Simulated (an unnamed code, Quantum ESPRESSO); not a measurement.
## K₂Te₂Pt (Immm, 5 atoms in the cell) computed with different codes at matched settings

Self-consistent single point.

```yaml
crystal:
  lattice:
    - [-1.96641, 3.91035, 5.09106]
    - [1.96641, -3.91035, 5.09106]
    - [1.96641, 3.91035, -5.09106]
  atoms:
    - { symbol: K, position: [0.29353, 0.79353, 0.50000] }
    - { symbol: K, position: [0.70647, 0.20647, 0.50000] }
    - { symbol: Te, position: [0.77845, 0.50000, 0.27845] }
    - { symbol: Te, position: [0.22155, 0.50000, 0.72155] }
    - { symbol: Pt, position: [0.00000, 0.00000, 0.00000] }
```

All programs got the same cell, k-point mesh and kind of occupations (in the unnamed code's words: kpoints.mp_grid.grid = 4 4 4; scf.occupations.method = fermi_dirac; scf.occupations.width = 0.01 eV); potentials, basis and cutoffs are each program's usual ones.

```csv
code,model,pressure (GPa),largest force (eV/Å),gap on the mesh (eV),cutoff
unnamed code,"PBEsol, PAW files made with PBE",0.76,0.207,0.775,420 eV
Quantum ESPRESSO,"PBEsol, GBRV 1.5 ultrasoft (PBESOL) pseudopotentials",0.69,0.396,0.743,40 Ry
```

Size of the force on each atom (eV/Å):

```tsv
code	K1	K2	Te3	Te4	Pt5
unnamed code	0.029	0.029	0.207	0.207	0.000
Quantum ESPRESSO	0.026	0.026	0.396	0.396	0.000
```

Gaps are read on the mesh.

The spread over the programs that give each value: pressure within 0.07 GPa; largest force within 0.189 eV/Å; gap on the mesh within 0.032 eV.

The starting cell comes from a database of computed structures (which also holds hypothetical and non-ambient phases and stackings), without a prior relaxation at this level. Its lattice was rescaled by a random factor within 2.5 % of one. On the unnamed code's run: Spin-orbit coupling is off.

Task: Why do the programs differ, and what cannot be compared?

Result: Differences of this kind can come from the potentials, where these differ, and from what each basis and cutoff leave unconverged. The valence holds different numbers of electrons (unnamed code 68, Quantum ESPRESSO 46). The zero of total energies and Fermi levels follows the potentials and each program's conventions, so they are not compared here. The unnamed code's pressure is given at a fixed set of plane waves, as the other plane-wave codes print theirs.

Keys are those of the unnamed code.
